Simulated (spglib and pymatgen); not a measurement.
## Ca$_{3}$Co(SeO$_{3}$)$_{4}$: one structure

The cell below is in an arbitrary setting: basis, origin, orientation and order of atoms are not standard.

```
Ca3Co(SeO3)4
1.0
    7.70425     0.00000     0.00000
    3.85212     3.85212    11.41382
    3.85212    -3.85212    11.41382
Ca Co O Se
6 2 24 8
Direct
  0.84654   0.34304   0.66069
  0.74374   0.94584   0.26349
  0.67014   0.51944   0.83709
  0.49374   0.69584   0.01349
  0.09654   0.59304   0.91069
  0.92014   0.76944   0.08709
  0.42014   0.26944   0.58709
  0.17014   0.01944   0.33709
  0.95330   0.00994   0.03663
  0.03126   0.87085   0.38668
  0.56873   0.03156   0.72597
  0.59047   0.82306   0.53365
  0.99981   0.46582   0.39053
  0.21973   0.88056   0.57497
  0.42964   0.74264   0.80393
  0.55902   0.41803   0.53750
  0.97376   0.59893   0.75742
  0.40802   0.06903   0.18850
  0.74963   0.21600   0.14071
  0.36670   0.43977   0.91658
  0.89334   0.56990   0.59659
  0.69694   0.71898   0.32759
  0.84065   0.07288   0.78347
  0.22358   0.84911   0.00760
  0.16064   0.54624   0.12025
  0.63698   0.27894   0.88755
  0.02155   0.25732   0.19821
  0.72060   0.48628   0.06029
  0.61652   0.68995   0.16676
  0.37055   0.40832   0.34921
  0.86968   0.80260   0.86389
  0.18226   0.21985   0.73568
  0.52249   0.65691   0.33290
  0.80761   0.03381   0.68944
  0.40577   0.27363   0.94962
  0.42433   0.91709   0.57272
  0.06779   0.63197   0.59128
  0.78267   0.25507   0.23474
  0.16595   0.37179   0.35146
  0.18451   0.01525   0.97456
```

Task: Determine the space group and list the independent atoms.

Result: Tetragonal, point group 4/m, Pearson symbol tI80; the primitive cell holds 40 atoms. Sites, in one of the equivalent choices of origin:

Space group I4₁/a, origin choice 1 (No. 88); a = 7.704 Å, b = 7.704 Å, c = 22.828 Å, α = 90.00°, β = 90.00°, γ = 90.00°

```tsv
atom	site	symmetry	x	y	z
Ca	8e	2..	0.0000	0.0000	0.3236
Ca	4b	-4..	0.0000	0.0000	0.5000
Co	4a	-4..	0.0000	0.0000	0.0000
Se	16f	1	0.1690	0.3208	0.0666
O	16f	1	0.3718	0.3545	0.0950
O	16f	1	0.1884	0.0991	0.0495
O	16f	1	0.1965	0.4204	0.0001
```

Structure: Materials Project mp-561911, relaxed with DFT. Worked out with spglib and pymatgen to 0.01 Å.
